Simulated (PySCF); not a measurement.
Gas-phase reaction: GeH2 + 2 GeH3F ⇌ Ge2H6 + GeH2F2

Method: PySCF energies plus ideal-gas RRHO corrections (1 bar). † marks an energy on the PBE0/def2-TZVP geometry and frequencies; other levels use their own. CCSD(T) freezes the core. 6-31G* has spherical d functions here. All species are closed-shell singlets. Ge: all electrons, no relativistic terms. GeH2, GeH2F2: computed as isolated molecules; such fragments, hydroxides, amides, oligomers or adducts are transient or little studied in the gas. CCSD(T) isn't extrapolated to the basis-set limit; its ΔH°(298 K) is -200.2 kJ in def2-SVP and -214.1 kJ in def2-TZVPP. The harmonic model lacks anharmonicity and excited electronic states, which grow with temperature; levels with a mode under 35 cm⁻¹ are left out. Internal rotation in Ge2H6 is treated as a harmonic vibration of one conformer, which makes the entropy rough.

| level | ΔE electronic, kJ | ΔH°(298 K), kJ | ΔS°(298 K), J/K | ΔG°(1400 K), kJ |
|---|---|---|---|---|
| CCSD(T)/def2-SVP† | -210 | -200 | -147 | -7 |
| HF/6-31G* | -189 | -178 | -149 | 18 |
| PBE0/def2-SVP† | -228 | -218 | -147 | -25 |
| ωB97M-V/def2-TZVP† | -209 | -199 | -147 | -6 |
| ωB97X-V/def2-TZVP† | -222 | -212 | -147 | -19 |
ΔH° is lowest at PBE0/def2-SVP† and highest at HF/6-31G*. No reference value is set beside these.
